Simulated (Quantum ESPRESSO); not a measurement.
Cs2KYF6: field gradients at the nuclei

```xyz
10
Lattice="0.0000 4.8106 4.8106 4.8106 0.0000 4.8106 4.8106 4.8106 0.0000" Properties=species:S:1:pos:R:3 pbc="T T T"
K      4.8106     4.8106     4.8106
Cs     7.2160     7.2160     7.2160
Cs     2.4053     2.4053     2.4053
Y      0.0000     0.0000     0.0000
F      2.1956     4.8106     4.8106
F      7.4257     4.8106     4.8106
F      4.8106     2.1956     4.8106
F      4.8106     7.4257     4.8106
F      4.8106     4.8106     2.1956
F      4.8106     4.8106     7.4257
```
The cell comes from the Materials Project (a computed structure). It is Cs2KYF6 in Fm-3m; whether this form has been observed was not checked. Stability against distortions was not tested. Forces on the atoms reach 0.15 eV/Å at this level. The run has no spin polarisation.

Convention: |Vzz| is the largest principal value, η_Q = (Vxx − Vyy)/Vzz, |C_Q| = |eQVzz/h|. Cores are frozen. Against all-electron runs on small test molecules, this scheme's |Vzz| missed by −6 to +4 % (−29 % in KF) on F.

Quadrupole moments taken as inputs (sizes, barn, from the tables of PySCF and pymatgen): ³⁹K 0.0585, ¹³³Cs 0.00343.

Question: What do the calculations give at each independent site (field gradients by the PAW reconstruction of the field gradient on a scalar-relativistic PBE ground state (a modified build of Quantum ESPRESSO, JTH datasets), 22.5 Ha, k-mesh 4×4×4 through Γ)?

Answer: 
| site | site symmetry | Vzz (10²¹ V/m²) | η_Q | ∣C_Q∣ (MHz) |
|---|---|---|---|---|
| K (atom 1) | m-3m | 0 | – | 0 (³⁹K) |
| Cs (atoms 2, 3) | -43m | 0 | – | 0 (¹³³Cs) |
| Y (atom 4) | m-3m | 0 | – | – |
| F (atoms 5, 6, 7, 8, 9, 10) | 4mm | 0.62 | 0.00 | – |
